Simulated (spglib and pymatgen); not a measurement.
ZrTiSe4 in P2/m

Space group P2/m (No. 10); a = 6.398 Å, b = 3.679 Å, c = 6.661 Å, α = γ = 90.00°, β = 90.21°

```csv
atom,site,symmetry,x,y,z
Zr,1e,2/m,0.5000,0.5000,0.0000
Ti,1a,2/m,0.0000,0.0000,0.0000
Se,2m,m,0.3214,0.0000,0.2390
Se,2n,m,0.1536,0.5000,0.7694
```

Task: Decompose the zone-centre vibrations into irreducible representations and say which are IR or Raman active.

Result: Point group 2/m, 6 atoms in the primitive cell, 18 modes. Γ = 4Ag + 2Bg + 4Au + 8Bu. Acoustic: Au + 2Bu. IR active: 3Au + 6Bu. Raman active: 4Ag + 2Bg. Silent: none. (Labels as in phonopy's character tables, standard setting.)

Structure: Materials Project mp-570062, relaxed with DFT. By spglib and pymatgen, symprec 0.01 Å.
